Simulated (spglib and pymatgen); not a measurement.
**Lu$_{6}$FeBi$_{2}$ structure problem**

A powder of Lu₆FeBi₂ is hexagonal.

Simulated powder pattern, Cu Kα, λ = 1.54184 Å (kinematic, ideal powder, no thermal factors, no anomalous dispersion; the 18 strongest lines at most, above 1 %, up to 2θ = 90°):

| 2θ (°) | I/Imax (%) |
|---|---|
| 21.57 | 6.8 |
| 30.94 | 100 |
| 33.53 | 49 |
| 33.76 | 53 |
| 38.45 | 32 |
| 40.42 | 33 |
| 43.95 | 21 |
| 44.69 | 5.8 |
| 51.92 | 11 |
| 56.55 | 25 |
| 59.79 | 18 |
| 60.39 | 8.3 |
| 61.82 | 21 |
| 64.91 | 21 |
| 72.69 | 9.2 |
| 75.20 | 7.1 |
| 77.64 | 8.2 |
| 87.40 | 5.5 |

What lattice and cell parameters give these lines?

Centring P, a = b = 8.1111 Å, c = 4.1200 Å, α = β = 90.00°, γ = 120.00°. Lines: 21.57° (0001), 30.94° (1 1 -2 1), 33.53° (2 0 -2 1), 33.76° (2 1 -3 0), 38.45° (3 0 -3 0), 40.42° (2 1 -3 1), 43.95° (0002), 44.69° (2 2 -4 0), 51.92° (3 1 -4 1), 56.55° (2 1 -3 2), 59.79° (3 0 -3 2), 60.39° (4 1 -5 0), 61.82° (3 2 -5 1), 64.91° (4 1 -5 1), 72.69° (1 1 -2 3), 75.20° (4 2 -6 1), 77.64° (4 1 -5 2), 87.40° (4 2 -6 2). The structure behind the pattern has space group P-62m (No. 189); the lines alone need not fix it.

Structure: Materials Project mp-1205874, relaxed with DFT. Worked out with spglib and pymatgen to 0.01 Å.
